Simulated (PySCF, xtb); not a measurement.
Bonds broken one at a time in the series Al Br-H. Isolated molecules, 0 K electronic values unless said otherwise. Strings in code marks are SMILES.

Quantity: homolytic bond dissociation enthalpy at 298 K (no spin–orbit term), in kcal/mol. Enthalpy corrections at 298 K come from GFN2-xTB frequencies (xtb).

Level 1: r2SCAN-D4/def2-TZVP (PySCF)
Level 2: PBE/6-31G* // r2SCAN-D4/def2-TZVP (PySCF)
Level 3: HF/3-21G // r2SCAN-D4/def2-TZVP (PySCF)
Level 4: HF/6-31G* // r2SCAN-D4/def2-TZVP (PySCF)

```json
[
 {"species": "Br–Al bond of `[Br][AlH][Br]`, giving `[AlH][Br]` and `[Br]`", "level 1": "102.9", "level 2": "99.5", "level 3": "67.1", "level 4": "78.2"},
 {"species": "Al–Br bond of `[AlH2][Br]`, giving `[AlH2]` and `[Br]`", "level 1": "105.7", "level 2": "103.0", "level 3": "70.1", "level 4": "81.5"},
 {"species": "Br–Al bond of `[Br][Al]([Br])[Br]`, giving `[Br]` and `[Br][Al][Br]`", "level 1": "99.8", "level 2": "95.7", "level 3": "64.1", "level 4": "74.8"}
]
```
